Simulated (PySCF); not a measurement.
Gas-phase reaction: 2 H3SiSiCl3 + 4 H → SiH4 + 3 SiH2Cl2

Energies from PySCF (xtb for GFN2), thermal terms from the rigid-rotor harmonic-oscillator model, ideal gas at 1 bar. † marks an energy on the PBE0/def2-TZVP geometry and frequencies; other levels use their own. MP2 freezes the core. Open shells (unrestricted): H (multiplicity 2); the rest are closed-shell singlets. GFN2 has no spin-polarisation term. B3LYP is the form with VWN-RPA correlation. H3SiSiCl3: computed as isolated molecules; such fragments, hydroxides, amides, oligomers or adducts are transient or little studied in the gas. MP2 isn't extrapolated to the basis-set limit; its ΔH°(298 K) is -810.4 kJ in def2-SVP and -838.6 kJ in def2-TZVPP. The harmonic model lacks anharmonicity and excited electronic states, which grow with temperature; levels with a mode under 35 cm⁻¹ are left out. Internal rotation in H3SiSiCl3 is treated as a harmonic vibration of one conformer, which makes the entropy rough.

ΔH° and ΔS° at 298 K: B3LYP/def2-TZVP† -918 kJ, -146 J/K; GFN2-xTB -1248 kJ, -171 J/K; M06-2X/def2-TZVP† -877 kJ, -146 J/K; MP2/def2-TZVPP† -839 kJ, -146 J/K.

With the heat capacities included, give log10 K (1 bar) at 500, 600, 1200, 1400, 2000 K from B3LYP/def2-TZVP†, GFN2-xTB, M06-2X/def2-TZVP†, MP2/def2-TZVPP†.


| T (K) | B3LYP/def2-TZVP† | GFN2-xTB | M06-2X/def2-TZVP† | MP2/def2-TZVPP† |
|---|---|---|---|---|
| 500 | 87.8 | 121.0 | 83.5 | 79.5 |
| 600 | 71.4 | 99.0 | 67.9 | 64.5 |
| 1200 | 30.0 | 43.3 | 28.2 | 26.5 |
| 1400 | 23.9 | 35.2 | 22.4 | 21.0 |
| 2000 | 12.9 | 20.5 | 11.8 | 10.8 |
